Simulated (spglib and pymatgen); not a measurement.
Input:

```
V6GeOs
1.0
    4.77467     0.00000     0.00000
    0.00000     4.77467     0.00000
    0.00000     0.00000     4.77467
V Ge Os
6 1 1
Direct
  0.00000   0.50000   0.74842
  0.00000   0.50000   0.25158
  0.74842   0.00000   0.50000
  0.25158   0.00000   0.50000
  0.50000   0.74842   0.00000
  0.50000   0.25158   0.00000
  0.00000   0.00000   0.00000
  0.50000   0.50000   0.50000
```

Determine the space group and list the independent atoms.

Cubic, point group m-3, Pearson symbol cP8; the primitive cell holds 8 atoms. Sites, in one of the equivalent choices of origin:

Space group Pm-3 (No. 200); a = b = c = 4.7747 Å, α = β = γ = 90.00°

| atom | site | symmetry | x | y | z |
|---|---|---|---|---|---|
| V | 6f | mm2.. | 0.0000 | 0.5000 | 0.2516 |
| Ge | 1a | m-3. | 0.0000 | 0.0000 | 0.0000 |
| Os | 1b | m-3. | 0.5000 | 0.5000 | 0.5000 |

Coordinates from mp-1216437 of the Materials Project (computed, not measured). Analysis: spglib and pymatgen, 0.01 Å.
